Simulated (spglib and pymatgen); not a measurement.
Simulated powder pattern, Fe Kα, λ = 1.93735 Å (kinematic, ideal powder, no thermal factors, no anomalous dispersion; the 14 strongest lines at most, above 1 %, up to 2θ = 90°):

```
2θ (°)  I/Imax (%)
------  ----------
28.47           66
40.31           97
41.09          100
48.05          4.2
50.08           40
51.41           15
58.92           60
66.15           17
67.28           13
73.27           24
73.81           41
75.41           18
87.11           17
89.17           19
```

Question: Which structure gives this pattern?
A) LiMgVO4, Cmcm (No. 63), a = 5.7139 Å, b = 8.7143 Å, c = 6.3233 Å, α = β = γ = 90.00°
B) La2MgVO6, R-3, hexagonal axes (No. 148), a = b = 5.6232 Å, c = 13.3991 Å, α = β = 90.00°, γ = 120.00°
C) MgVCuO4, Cmcm (No. 63), a = 5.7961 Å, b = 8.7824 Å, c = 6.3399 Å, α = β = γ = 90.00°
D) La2MgNiO6, R-3, hexagonal axes (No. 148), a = b = 5.5261 Å, c = 13.1704 Å, α = β = 90.00°, γ = 120.00°

Answer: B, La2MgVO6, R-3, hexagonal axes (No. 148), a = b = 5.6232 Å, c = 13.3991 Å, α = β = 90.00°, γ = 120.00°

Other candidates: MgVCuO4, DFT-relaxed, Materials Project mp-1103557; LiMgVO4, DFT-relaxed, Materials Project mp-560157; La2MgNiO6, DFT-relaxed, Materials Project mp-1391671.

The structure is the DFT-relaxed one (GGA, GGA+U or r2SCAN) of Materials Project entry mp-1411395. Worked out with spglib and pymatgen to 0.01 Å.
